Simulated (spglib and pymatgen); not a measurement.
A powder of Nd₃AlNiS₇ is hexagonal.

Simulated powder pattern, Cu Kα, λ = 1.54184 Å (kinematic, ideal powder, no thermal factors, no anomalous dispersion; the 18 strongest lines at most, above 1 %, up to 2θ = 90°):

```tsv
2θ (°)	I/Imax (%)
10.20	20
17.93	43
23.10	33
25.31	100
27.20	42
29.67	18
34.41	39
34.77	27
35.87	36
36.33	48
37.38	26
40.38	46
40.69	32
48.16	15
48.44	18
50.08	19
50.55	28
73.28	15
```

### Question
Assign Miller indices and find the cell.

### Answer
Centring P, a = b = 10.0149 Å, c = 6.0214 Å, α = β = 90.00°, γ = 120.00°. Lines: 10.20° (1 0 -1 0), 17.93° (1 0 -1 1), 23.10° (1 1 -2 1), 25.31° (2 0 -2 1), 27.20° (1 2 -3 0)+(2 1 -3 0), 29.67° (0002), 34.41° (3 0 -3 1), 34.77° (1 1 -2 2), 35.87° (2 2 -4 0), 36.33° (2 0 -2 2), 37.38° (1 3 -4 0)+(3 1 -4 0), 40.38° (3 1 -4 1)+(1 3 -4 1), 40.69° (1 2 -3 2)+(2 1 -3 2), 48.16° (3 2 -5 1)+(2 3 -5 1), 48.44° (3 1 -4 2)+(1 3 -4 2), 50.08° (2 0 -2 3), 50.55° (1 4 -5 1)+(4 1 -5 1), 73.28° (1 6 -7 1)+(6 1 -7 1). The structure behind the pattern has space group P6₃ (No. 173); the lines alone need not fix it.

Coordinates from mp-975614 of the Materials Project (computed, not measured). Worked out with spglib and pymatgen to 0.01 Å.
